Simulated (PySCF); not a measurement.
Gas-phase reaction: 3 N + NO2 = 2 N2O

Method: PySCF energies (xtb for GFN2) plus ideal-gas RRHO corrections (1 bar). The comparison is the NASA 1993 polynomial table, which mixes measured and estimated data. † marks an energy on the PBE0/def2-TZVP geometry and frequencies; other levels use their own. Open shells (unrestricted): N (multiplicity 4), NO2 (multiplicity 2); the rest are closed-shell singlets. GFN2 has no spin-polarisation term.

Levels: a) PBE0/def2-QZVP†; b) BLYP/def2-TZVP†; c) PBE/def2-TZVP†; d) GFN2-xTB; e) PBE/def2-SVP.

**Question.** Order the levels by the distance of their ΔH°(298 K) from the table for this reaction, closest first.

**Answer.** a (-14 kJ), b (-101 kJ), c (-154 kJ), e (-176 kJ), d (-1219 kJ)

The table gives -1289 kJ. The order holds for this reaction alone, and for the 1993 entries, some of which have been revised since.
